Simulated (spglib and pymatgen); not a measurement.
Input:

```
CELL_PARAMETERS angstrom
      0.00000     2.80103     2.80103
      2.80103     0.00000     2.80103
      2.80103     2.80103     0.00000
ATOMIC_POSITIONS crystal
  Er 0.00000 0.00000 0.00000
  P  0.50000 0.50000 0.50000
```

Question: What is the symmetry of this crystal? Give space group, standard cell and sites.

Answer: Cubic, point group m-3m, Pearson symbol cF8, rock salt structure; the primitive cell holds 2 atoms. Sites, in one of the equivalent choices of origin:

Space group Fm-3m (No. 225); a = b = c = 5.6021 Å, α = β = γ = 90.00°

```json
[
 {"atom": "Er", "site": "4a", "symmetry": "m-3m", "x": "0.0000", "y": "0.0000", "z": "0.0000"},
 {"atom": "P", "site": "4b", "symmetry": "m-3m", "x": "0.5000", "y": "0.5000", "z": "0.5000"}
]
```

Coordinates from mp-1144 of the Materials Project (computed, not measured). Analysis: spglib and pymatgen, 0.01 Å.
